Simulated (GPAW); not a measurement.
## A computed optical spectrum

Method: GPAW, LDA, RPA, without spin-orbit coupling, line width 0.15 eV (Lorentzian); metals get a typed carrier damping. The response is along the first axis of the cell.

```tsv
E (eV)	Im ε
0.00	0.00
0.50	0.02
1.00	0.04
1.50	0.08
2.00	0.16
2.50	0.47
3.00	1.94
3.50	2.31
4.00	5.12
4.50	2.44
5.00	6.50
5.50	3.48
6.00	5.72
6.50	2.20
7.00	0.97
7.50	1.56
8.00	2.10
8.50	2.11
9.00	4.06
9.50	4.38
10.00	3.91
10.50	4.46
11.00	2.38
11.50	1.88
12.00	1.64
12.50	1.56
13.00	1.89
13.50	1.90
```

Q: To which candidate does it belong?
A. TiO2 (P4_2/mnm)
B. BaTiO3 (P4/mmm)
C. KZnF3 (Pm-3m)
D. KTaO3 (Pm-3m)

A: D. KTaO3 (Pm-3m): ε∞ = 4.98 along the first axis, strongest peak along the first axis at 5.02 eV. The others: TiO2 (P4_2/mnm), ε∞ = 6.79 along the first axis, strongest peak along the first axis at 3.77 eV; BaTiO3 (P4/mmm), ε∞ = 6.34 along the first axis, strongest peak along the first axis at 3.95 eV; KZnF3 (Pm-3m), ε∞ = 2.31 along the first axis, strongest peak along the first axis at 12.96 eV.

Wall times in the study that this comes from, which may hold more runs than are used here (GPAW, LDA, cutoff 500 eV), on shared hosts:

| run | formula | atoms | k-mesh | local-field cutoff | hardware | runs | wall time |
| --- | --- | --- | --- | --- | --- | --- | --- |
| SCF | KTaO3 | 5 | 6×6×6 | – | 1 thread of Arm Neoverse V1 | 1 | 18 s |
| states at fixed density | KTaO3 | 5 | 8×8×8 | – | 1 thread of Arm Neoverse V1 | 1 | 2.5 min |
| dielectric function | KTaO3 | 5 | 8×8×8 | 50 eV | 1 thread of Arm Neoverse V1 | 1 | 20 s |
| SCF | TiO2 | 6 | 5×5×8 | – | 1 thread of Arm Neoverse V1 | 5 | 48 to 51 s each |
| states at fixed density | TiO2 | 6 | 7×7×10 | – | 1 thread of Arm Neoverse V1 | 5 | 2.4 to 2.9 min each |
| dielectric function | TiO2 | 6 | 7×7×10 | 50 eV | 1 thread of Arm Neoverse V1 | 1 | 31 s |
| SCF | BaTiO3 | 5 | 6×6×6 | – | 1 thread of Arm Neoverse V1 | 1 | 40 s |
| states at fixed density | BaTiO3 | 5 | 8×8×8 | – | 1 thread of Arm Neoverse V1 | 1 | 2 min |
| dielectric function | BaTiO3 | 5 | 8×8×8 | 30 eV | 1 thread of Arm Neoverse V1 | 1 | 23 s |
| states at fixed density | BaTiO3 | 5 | 4×4×4 | – | 1 thread of Arm Neoverse V1 | 1 | 28 s |
| SCF | KZnF3 | 5 | 6×6×6 | – | 1 thread of Arm Neoverse V2 | 1 | 14 s |
| states at fixed density | KZnF3 | 5 | 8×8×8 | – | 1 thread of Arm Neoverse V2 | 1 | 59 s |
| dielectric function | KZnF3 | 5 | 8×8×8 | 50 eV | 1 thread of Arm Neoverse V2 | 1 | 9.9 s |
| states at fixed density | KZnF3 | 5 | 6×6×6 | – | 1 thread of Arm Neoverse V2 | 1 | 37 s |

Each time is that of one step. Some steps read the files of earlier runs, which need not all be listed here.

[Logs are printed without paths, hosts, clocks, repeated set-up lines and the standing remarks that a program may print on its own settings, such as how far it seeks lower states.]
